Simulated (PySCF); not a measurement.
Gas-phase reaction: SiH4 + 2 HBr = SiBr2 + 3 H2

Method: PySCF energies plus ideal-gas RRHO corrections (1 bar). Table values come from the NASA 1993 polynomials. † marks an energy on the PBE0/def2-TZVP geometry and frequencies; other levels use their own. MP2 freezes the core. 6-31G* has spherical d functions here. All species are closed-shell singlets. B3LYP is the form with VWN-RPA correlation. Br: all electrons, no relativistic terms. MP2 isn't extrapolated to the basis-set limit; its ΔH°(298 K) is 28.7 kJ in def2-SVP and -1.9 kJ in def2-TZVPP. The harmonic model lacks anharmonicity and excited electronic states, which grow with temperature; levels with a mode under 35 cm⁻¹ are left out. The table's entry may be an old estimate for SiBr2 (not checked at source).

ΔH° and ΔS° at 298 K: table -14 kJ, 95 J/K; B3LYP/6-31G* -15 kJ, 95 J/K; B3LYP/def2-TZVP† -3 kJ, 95 J/K; M06-2X/def2-TZVP† -31 kJ, 95 J/K; MP2/def2-SVP† 29 kJ, 95 J/K.

**Question.** With the heat capacities included, give log10 K at 500, 1200, 1400, 1600, 2500 K for each.

**Answer.** 
```json
[
 {"T (K)": "500", "table": "6.6", "B3LYP/6-31G*": "6.8", "B3LYP/def2-TZVP†": "5.5", "M06-2X/def2-TZVP†": "8.4", "MP2/def2-SVP†": "2.2"},
 {"T (K)": "1200", "table": "6.4", "B3LYP/6-31G*": "6.5", "B3LYP/def2-TZVP†": "5.9", "M06-2X/def2-TZVP†": "7.1", "MP2/def2-SVP†": "4.5"},
 {"T (K)": "1400", "table": "6.4", "B3LYP/6-31G*": "6.5", "B3LYP/def2-TZVP†": "6.0", "M06-2X/def2-TZVP†": "7.0", "MP2/def2-SVP†": "4.8"},
 {"T (K)": "1600", "table": "6.4", "B3LYP/6-31G*": "6.4", "B3LYP/def2-TZVP†": "6.0", "M06-2X/def2-TZVP†": "6.9", "MP2/def2-SVP†": "4.9"},
 {"T (K)": "2500", "table": "6.2", "B3LYP/6-31G*": "6.3", "B3LYP/def2-TZVP†": "6.0", "M06-2X/def2-TZVP†": "6.6", "MP2/def2-SVP†": "5.3"}
]
```
Ten kJ in ΔG° is worth 1.04 decades in K at 500 K and 0.21 at 2500 K. Holding ΔH° and ΔS° at their 298 K values would give 5.3 (table), 5.3 (B3LYP/6-31G*), 5.0 (B3LYP/def2-TZVP†) at 2500 K.
